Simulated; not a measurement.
Complexes with O (SMILES), at minima found by a random search and relaxed with B3LYP-D3(BJ)/def2-TZVP or GFN2-xTB; rigid monomers, counterpoise for basis-set methods; #1 marks a second minimum.

Comparison levels: MP2/CBS(aug-cc-pV(D+d)Z, aug-cc-pV(T+d)Z) + ΔCCSD(T)/aug-cc-pV(D+d)Z for [CH3][AlH2] ··· O; MP2/CBS(aug-cc-pVDZ, aug-cc-pVTZ) + ΔCCSD(T)/aug-cc-pVDZ for C=[CH][GaH2] ··· O, [CH3][GeH3] ··· O; MP2/CBS(aug-cc-pVTZ, aug-cc-pVQZ) + ΔCCSD(T)/aug-cc-pVDZ for [OH][GaH2] ··· O, N[SeH] ··· O, BN ··· O. Frozen inner cores. CBS: X⁻³ on the correlation energy.

Computed with the unnamed code. Each number belongs to the level named with it.

Problem. For which system is the interaction energy -14.14 kcal/mol at its comparison level?
A. N[SeH] ··· O
B. [OH][GaH2] ··· O
C. C=[CH][GaH2] ··· O
D. [CH3][AlH2] ··· O

Solution. C, C=[CH][GaH2] ··· O. The others have -4.62 ([OH][GaH2] ··· O), -21.82 ([CH3][AlH2] ··· O), -5.12 (N[SeH] ··· O)
